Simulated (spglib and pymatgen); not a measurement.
LaSi2Ni9: a form to analyse

Space group I4₁/amd, origin choice 1 (No. 141); a = 9.8677 Å, b = 9.8677 Å, c = 6.2139 Å, α = 90.00°, β = 90.00°, γ = 90.00°

| atom | site | symmetry | x | y | z |
|---|---|---|---|---|---|
| La | 4a | -4m2 | 0.0000 | 0.0000 | 0.0000 |
| Si | 8d | .2/m. | 0.2500 | 0.0000 | 0.3750 |
| Ni | 4b | -4m2 | 0.0000 | 0.0000 | 0.5000 |
| Ni | 32i | 1 | 0.2962 | 0.1250 | 0.0640 |

Task: Which reflections appear in the electron diffraction pattern down [210]?

Result: one of each Friedel pair, out to 0.70 1/Å (kinematic intensities, thin crystal, no double diffraction; above 0.5 % of the strongest):

```csv
hkl,g (1/Å),d (Å),I (%)
1 -2 1,0.278,3.598,2.7
1 -2 -1,0.278,3.598,2.7
2 -4 0,0.453,2.206,100
1 -2 3,0.533,1.875,8.7
1 -2 -3,0.533,1.875,8.7
2 -4 2,0.556,1.799,24
2 -4 -2,0.556,1.799,24
004,0.644,1.553,2.6
3 -6 1,0.699,1.431,1.2
3 -6 -1,0.699,1.431,1.2
```

The structure is the DFT-relaxed one (GGA, GGA+U or r2SCAN) of Materials Project entry mp-1190732. Worked out with spglib and pymatgen to 0.01 Å.
